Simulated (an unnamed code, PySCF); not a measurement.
Ways to break one bond of COB(N)N:

A. COB(N)N -> CO[B]N + [NH2] (NH2)
B. COB(N)N → COB([NH])N + H atom
C. COB(N)N -> [CH2]OB(N)N + H atom

Quantity: bond dissociation energy (enthalpy at 298 K, with B3LYP-D3(BJ) rigid-rotor harmonic-oscillator terms), kcal/mol. Geometries: B3LYP-D3(BJ)/def2-TZVP minima from the unnamed code, one conformer each, not searched for the lowest. Frequencies are from the unnamed code or PySCF. Correlated levels leave the core frozen unless marked. UHF or UKS for open shells. No spin-orbit coupling. No relativistic terms. Basis-set limits of correlation are two-point, X^-3; Hartree-Fock from the larger set.

```csv
,RI-HF/cc-pVQZ (unnamed code),LC-wPBE-D4/def2-TZVPD (unnamed code + dftd4),wB97X-V/def2-TZVPD (unnamed code),"CCSD(T)/CBS(cc-pVTZ,cc-pVQZ) (unnamed code)"
A,96.6,126.2,128.1,128.1
B,82.3,110.5,111.6,113.9
C,72.3,91.8,94.9,96.7
```
